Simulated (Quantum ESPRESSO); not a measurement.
```
CELL_PARAMETERS angstrom
      0.00000     4.66538     4.66538
      4.66538     0.00000     4.66538
      4.66538     4.66538     0.00000
ATOMIC_POSITIONS crystal
  Rb 0.75000 0.75000 0.75000
  Rb 0.25000 0.25000 0.25000
  Sc 0.00000 0.00000 0.00000
  In 0.50000 0.50000 0.50000
  F  0.78147 0.21853 0.21853
  F  0.21853 0.78147 0.78147
  F  0.21853 0.78147 0.21853
  F  0.78147 0.21853 0.78147
  F  0.21853 0.21853 0.78147
  F  0.78147 0.78147 0.21853
```
The cell comes from the Materials Project (a computed structure). It is Rb2ScInF6 in Fm-3m; whether this form has been observed was not checked. Stability against distortions was not tested. The run has no spin polarisation.

A lattice sum over point charges, one formal value an element (Rb +1, Sc +3, In +1, F -1), with no Sternheimer factor, costs far less than a self-consistent run. Taken along the main axis of each site's self-consistent tensor, it gives:

```
site                         V along that axis, point charges (a.u.)
---------------------------  ---------------------------------------
F (atoms 5, 6, 7, 8, 9, 10)                                    0.089
```

Task: How do the values of a PBE PAW density (pw.x of a modified build of Quantum ESPRESSO, JTH datasets) with the all-electron reconstruction of Petrilli and co-workers compare?

Result: 
```tsv
site	Vzz, PAW (a.u.)	PAW over point charges
F	0.294	3.3
```
  Cores are frozen. Against all-electron runs on small test molecules, this scheme's |Vzz| missed by −6 to +4 % (−29 % in KF) on F.
